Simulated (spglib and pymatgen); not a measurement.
This cell was written in a non-standard basis with a shifted origin.

```cif
data_C6Al6Sc2
_chemical_formula_sum 'Al6 C6 Sc2'
_space_group_name_H-M_alt 'P 1'
_space_group_IT_number 1
_cell_length_a 17.11941
_cell_length_b 16.78559
_cell_length_c 17.11941
_cell_angle_alpha 168.667
_cell_angle_beta 11.278
_cell_angle_gamma 168.667
loop_
_space_group_symop_operation_xyz
  'x, y, z'
loop_
_atom_site_label
_atom_site_type_symbol
_atom_site_fract_x
_atom_site_fract_y
_atom_site_fract_z
_atom_site_occupancy
Al1 Al 0.60340 0.53791 0.83642 1
Al2 Al 0.60340 0.91121 0.83642 1
Al3 Al 0.93674 0.70457 0.16975 1
Al4 Al 0.93674 0.07787 0.16975 1
Al5 Al 0.60340 0.15302 0.83642 1
Al6 Al 0.93674 0.31968 0.16975 1
C1 C 0.60340 0.36510 0.83642 1
C2 C 0.93674 0.53176 0.16975 1
C3 C 0.93674 0.85833 0.16975 1
C4 C 0.60340 0.69167 0.83642 1
C5 C 0.60340 0.03134 0.83642 1
C6 C 0.93674 0.19800 0.16975 1
Sc1 Sc 0.27007 0.11570 0.50309 1
Sc2 Sc 0.27007 0.61570 0.50309 1
```

What is the symmetry of this crystal? Give space group, standard cell and sites.

Hexagonal, point group 6mm, Pearson symbol hP14; the primitive cell holds 14 atoms. Sites, in one of the equivalent choices of origin:

Space group P6₃mc (No. 186); a = b = 3.364 Å, c = 16.786 Å, α = β = 90.00°, γ = 120.00°

| atom | site | symmetry | x | y | z |
|---|---|---|---|---|---|
| Sc | 2a | 3m. | 0.0000 | 0.0000 | 0.0011 |
| Al | 2b | 3m. | 0.3333 | 0.6667 | 0.3718 |
| Al | 2b | 3m. | 0.3333 | 0.6667 | 0.1300 |
| Al | 2b | 3m. | 0.6667 | 0.3333 | 0.2567 |
| C | 2b | 3m. | 0.3333 | 0.6667 | 0.2501 |
| C | 2b | 3m. | 0.6667 | 0.3333 | 0.4104 |
| C | 2b | 3m. | 0.6667 | 0.3333 | 0.0839 |

Structure: Materials Project mp-568400, relaxed with DFT. By spglib and pymatgen, symprec 0.01 Å.
